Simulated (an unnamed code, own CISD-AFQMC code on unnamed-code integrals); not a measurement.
H4BSi, SMILES `[BH-][SiH3]` (excited singlet) (charge -1, multiplicity 1). This singlet is an excited state, 0.26 eV above the relaxed triplet at the level frozen-core CCSD(T)/aug-cc-pVTZ // PBE0-D3(BJ)/def2-TZVPD (unnamed code).

Cartesian coordinates (Å):
```xyz
6

B      1.4318    -0.7543     0.0058
Si    -0.4324     0.0198    -0.0897
H      2.2439     0.1678     0.0658
H     -1.4555    -0.8546    -0.7724
H     -0.9072     1.4028    -0.5668
H     -0.8806     0.0186     1.3573
```
Charge -1, spin multiplicity 1.

Frozen-core correlation energies in aug-cc-pVDZ at a geometry from PBE0-D3(BJ)/def2-TZVPD, on an HF energy of -315.82651 Ha (<S^2> = 0.00, restricted and unstable towards unrestricted orbitals). Wave-function levels are from the unnamed code, the walk from an own CISD-AFQMC code on the unnamed code integrals (time step 0.005/Ha, trial state from CCSD amplitudes, largest double 0.07).

```csv
level,correlation energy (mHa)
MP2,-210.4
CCSD,-256.8
CCSD(T),-265.8
```

**Question.** What correlation energy does phaseless AFQMC give, and where does it lie among these levels?

**Answer.** -267.1 ± 0.3 mHa (one standard error). AFQMC minus each level: MP2 -56.7 mHa, CCSD -10.3 mHa, CCSD(T) -1.3 mHa.
